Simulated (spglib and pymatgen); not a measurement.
```cif
data_Ni6O18Pb6
_chemical_formula_sum 'Ni6 Pb6 O18'
_space_group_name_H-M_alt 'R3c :H'
_space_group_IT_number 161
_space_group_name_Hall 'R 3 -2"c'
_cell_length_a 5.39202
_cell_length_b 5.39202
_cell_length_c 14.01709
_cell_angle_alpha 90.000
_cell_angle_beta 90.000
_cell_angle_gamma 120.000
loop_
_atom_site_label
_atom_site_type_symbol
_atom_site_symmetry_multiplicity
_atom_site_Wyckoff_symbol
_atom_site_fract_x
_atom_site_fract_y
_atom_site_fract_z
_atom_site_occupancy
Ni1 Ni 6 a 0.00000 0.00000 0.49823 1
Pb1 Pb 6 a 0.00000 0.00000 0.21389 1
O1 O 18 b 0.02133 0.38788 0.26294 1
```

Which lines does a powder of this crystal give with Ag Kα radiation (λ = 0.560885 Å)?

Simulated powder pattern, Ag Kα, λ = 0.560885 Å (kinematic, ideal powder, no thermal factors, no anomalous dispersion; the 30 strongest lines at most, above 1 %, up to 2θ = 30°):

```
2θ (°)  I/Imax (%)                    hkl
------  ----------  ---------------------
8.28            75             (0 1 -1 2)
11.48          100             (1 0 -1 4)
11.94           92             (1 1 -2 0)
13.79           11                 (0006)
13.80          3.1             (1 1 -2 3)
14.55           23             (2 0 -2 2)
16.60           45             (0 2 -2 4)
18.28           44             (1 1 -2 6)
18.86           20             (1 2 -3 2)
19.69           18             (0 1 -1 8)
20.50           47             (2 1 -3 4)
20.76           31             (3 0 -3 0)
23.09          9.9             (2 0 -2 8)
24.02           15             (2 2 -4 0)
24.11           14            (1 0 -1 10)
25.01           14  (0 3 -3 6)+(3 0 -3 6)
25.44          8.7             (3 1 -4 2)
26.07           15             (1 2 -3 8)
26.69           19             (1 3 -4 4)
26.99          8.6            (0 2 -2 10)
27.80           12             (2 2 -4 6)
28.19          3.4             (0 4 -4 2)
29.33          6.7             (4 0 -4 4)
29.61           14            (2 1 -3 10)
```

Coordinates from mp-1078668 of the Materials Project (computed, not measured). Worked out with spglib and pymatgen to 0.01 Å.
